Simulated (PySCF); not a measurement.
Gas-phase reaction: 4 CH₃Cl → 2 CH₂Cl₂ + 3 H₂ + C₂H₂ (acetylene)

Method: PySCF energies (xtb for GFN2) plus ideal-gas RRHO corrections (1 bar). Table values come from the NASA 1993 polynomials. † marks an energy on the PBE0/def2-TZVP geometry and frequencies; other levels use their own. MP2 and CCSD(T) freeze the core. All species are closed-shell singlets. MP2 isn't extrapolated to the basis-set limit; its ΔH°(298 K) is 379.4 kJ in def2-SVP and 365.9 kJ in def2-TZVPP. CCSD(T) isn't extrapolated to the basis-set limit; its ΔH°(298 K) is 386.7 kJ in def2-SVP and 374.9 kJ in def2-TZVPP. The harmonic model lacks anharmonicity and excited electronic states, which grow with temperature; levels with a mode under 35 cm⁻¹ are left out.

```csv
level,"ΔH°(298 K), kJ",minus table,"ΔG°(1200 K), kJ"
table,365.3,-,89.0
CCSD(T)/def2-TZVPP†,374.9,9.6,100.3
GFN2-xTB,427.5,62.2,144.5
M06-2X/def2-TZVP†,375.1,9.8,100.6
MP2/def2-SVP†,379.4,14.1,104.8
PBE0/def2-SVP†,440.8,75.5,166.2
r2SCAN/def2-TZVP†,389.1,23.8,114.6
ωB97X-V/def2-TZVP†,403.4,38.1,128.8
```
